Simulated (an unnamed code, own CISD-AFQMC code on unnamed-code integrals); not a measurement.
C2H4Ge, SMILES `C=[CH][GeH]` (lower singlet; C–C–Ge–H torsion 179°) (charge 0, multiplicity 1). This singlet lies 1.25 eV below the relaxed triplet at the level B3LYP/cc-pVTZ // PBE0-D3(BJ)/def2-TZVP (unnamed code).

Cartesian coordinates (Å):
```xyz
7

C     -1.1674     0.0232     0.1428
C      0.1012     0.2342    -0.2222
Ge     1.4826    -0.8891     0.6093
H     -1.4225    -0.7403     0.8757
H     -2.0030     0.5904    -0.2629
H      0.3074     1.0086    -0.9580
H      2.7017    -0.2270    -0.1848
```
Charge 0, multiplicity 1.

Frozen-core energies in cc-pVDZ from the unnamed code at a geometry from PBE0-D3(BJ)/def2-TZVP; the HF reference has <S^2> = 0.00 (restricted, and unstable towards unrestricted orbitals) and the T1 diagnostic is 0.010.

| level | energy (Ha) | difference from CCSDT(Q) (mHa) |
|---|---|---|
| HF | -2153.33809 | 420.29 |
| MP2 | -2153.70044 | 57.94 |
| CCSD | -2153.74158 | 16.81 |
| CCSD(T) | -2153.75654 | 1.84 |
| CCSDT | -2153.75739 | 0.99 |
| phaseless AFQMC, CISD trial (own CISD-AFQMC code on the unnamed code integrals; ±0.38 mHa) | -2153.75754 | 0.84 |
| CCSDT(Q) | -2153.75839 | 0.00 |
